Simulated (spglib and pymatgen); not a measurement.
Lu2CCl2: a form to analyse

An unreduced description of a crystal follows.

```
CELL_PARAMETERS angstrom
     -0.69538    -9.35588     0.20593
      1.38305     8.69332     3.25144
     -2.70481    -0.43555     2.31507
ATOMIC_POSITIONS crystal
  C  0.70892 0.40589 0.74974
  Cl 0.26133 0.62969 0.97354
  Cl 0.15651 0.18210 0.52595
  Lu 0.46942 0.02564 0.36949
  Lu 0.94842 0.78614 0.12999
```

Find the space group, the conventional cell and the occupied Wyckoff positions.

Trigonal, point group -3m, Pearson symbol hR5; the primitive cell holds 5 atoms. Sites, in one of the equivalent choices of origin:

Space group R-3m, hexagonal axes (No. 166); a = b = 3.587 Å, c = 27.458 Å, α = β = 90.00°, γ = 120.00°

```tsv
atom	site	symmetry	x	y	z
Lu	6c	3m	0.0000	0.0000	0.1197
C	3b	-3m	0.0000	0.0000	0.5000
Cl	6c	3m	0.0000	0.0000	0.2762
```

The structure is the DFT-relaxed one (GGA, GGA+U or r2SCAN) of Materials Project entry mp-573376. Analysis: spglib and pymatgen, 0.01 Å.
